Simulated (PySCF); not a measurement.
Gas-phase reaction: 3 GeF₄ + CF → 3 GeF₃ + CF₄

Energies from PySCF (xtb for GFN2), thermal terms from the rigid-rotor harmonic-oscillator model, ideal gas at 1 bar. † marks an energy on the PBE0/def2-TZVP geometry and frequencies; other levels use their own. 6-31G* has spherical d functions here. Open shells (unrestricted): CF (multiplicity 2), GeF₃ (multiplicity 2); the rest are closed-shell singlets. GFN2 has no spin-polarisation term. Spin-orbit splitting is ignored; it lowers the true energy and changes the entropy of CF. B3LYP is the form with VWN-RPA correlation. Ge: all electrons, no relativistic terms. GeF₃: computed as isolated molecules; such fragments, hydroxides, amides, oligomers or adducts are transient or little studied in the gas.

```
level               ΔH°(298 K), kJ
------------------  --------------
B3LYP/6-31G*                    77
B3LYP/def2-TZVP†               131
GFN2-xTB                         ?
PBE/def2-SVP                    20
PBE/def2-TZVP†                   ?
r2SCAN/def2-TZVP†              122
LDA/def2-TZVP†                   ?
ωB97X-V/def2-TZVP†               ?
```

Question: Some entries are withheld; supply them.

Answer: 
- GFN2-xTB, ΔH°(298 K), kJ: -318
- PBE/def2-TZVP†, ΔH°(298 K), kJ: 74
- LDA/def2-TZVP†, ΔH°(298 K), kJ: 36
- ωB97X-V/def2-TZVP†, ΔH°(298 K), kJ: 174
